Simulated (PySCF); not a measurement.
Gas-phase reaction: Si2O2 + 4 Cl ⇌ 2 SiCl + 2 ClO

Computed with PySCF (xtb for GFN2) and rigid-rotor harmonic-oscillator thermochemistry at 1 bar. † marks an energy on the PBE0/def2-TZVP geometry and frequencies; other levels use their own. Open shells (unrestricted): Cl (multiplicity 2, electronic degeneracy 6), SiCl (multiplicity 2, electronic degeneracy 4), ClO (multiplicity 2, electronic degeneracy 4); the rest are closed-shell singlets. GFN2 has no spin-polarisation term. Spin-orbit splitting is ignored; it lowers the true energy and changes the entropy of Cl, SiCl, ClO. B3LYP is the form with VWN-RPA correlation. Si2O2: computed as isolated molecules; such fragments, hydroxides, amides, oligomers or adducts are transient or little studied in the gas. The harmonic model lacks anharmonicity and excited electronic states, which grow with temperature; levels with a mode under 35 cm⁻¹ are left out.

ΔH° and ΔS° at 298 K: B3LYP/def2-TZVP† 383 kJ, -13 J/K; GFN2-xTB 444 kJ, -14 J/K; PBE0/def2-QZVP† 351 kJ, -13 J/K; PBE0/def2-SVP† 371 kJ, -13 J/K; PBE0/def2-TZVP 350 kJ, -13 J/K; r2SCAN/def2-TZVP† 345 kJ, -13 J/K.

Q: With the heat capacities included, give log10 K (1 bar) at 500, 600, 800, 1600, 2500 K from B3LYP/def2-TZVP†, GFN2-xTB, PBE0/def2-QZVP†, PBE0/def2-SVP†, PBE0/def2-TZVP, r2SCAN/def2-TZVP†.

A: 
```tsv
T (K)	B3LYP/def2-TZVP†	GFN2-xTB	PBE0/def2-QZVP†	PBE0/def2-SVP†	PBE0/def2-TZVP	r2SCAN/def2-TZVP†
500	-40.8	-47.1	-37.4	-39.5	-37.3	-36.8
600	-34.1	-39.5	-31.4	-33.1	-31.3	-30.8
800	-25.9	-30.0	-23.8	-25.1	-23.8	-23.4
1600	-13.8	-15.9	-12.8	-13.4	-12.7	-12.6
2500	-9.6	-11.0	-8.9	-9.4	-8.9	-8.8
```
